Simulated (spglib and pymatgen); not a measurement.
Simulated powder pattern, Cu Kα1, λ = 1.54056 Å (kinematic, ideal powder, no thermal factors, no anomalous dispersion; the 14 strongest lines at most, above 1 %, up to 2θ = 90°):

```
2θ (°)  I/Imax (%)
------  ----------
11.28          100
12.22           40
19.63           26
21.25           36
21.97           37
24.53           37
24.67           36
26.03           26
26.14           40
26.94           63
27.18           65
28.38           48
30.45           30
30.97           35
```

### Question
Which structure gives this pattern?
(A) Hg3PClO4, P2₁3 (No. 198), a = b = c = 8.5061 Å, α = β = γ = 90.00°
(B) Hg2P2H4O9, P-1 (No. 2), a = 7.0446 Å, b = 7.5448 Å, c = 8.1076 Å, α = 84.91°, β = 75.13°, γ = 73.57°
(C) RbP2H5O8, C2/c (No. 15), a = 10.5399 Å, b = 7.7668 Å, c = 9.6642 Å, α = γ = 90.00°, β = 100.65°
(D) DyP3H6O6, C2/m (No. 12), a = 15.2088 Å, b = 5.8167 Å, c = 12.5148 Å, α = γ = 90.00°, β = 122.10°

### Answer
B, Hg2P2H4O9, P-1 (No. 2), a = 7.0446 Å, b = 7.5448 Å, c = 8.1076 Å, α = 84.91°, β = 75.13°, γ = 73.57°

Other candidates: DyP3H6O6, DFT-relaxed, Materials Project mp-1198016; RbP2H5O8, DFT-relaxed, Materials Project mp-1199511; Hg3PClO4, DFT-relaxed, Materials Project mp-558585.

The structure is the DFT-relaxed one (GGA, GGA+U or r2SCAN) of Materials Project entry mp-757608. By spglib and pymatgen, symprec 0.01 Å.
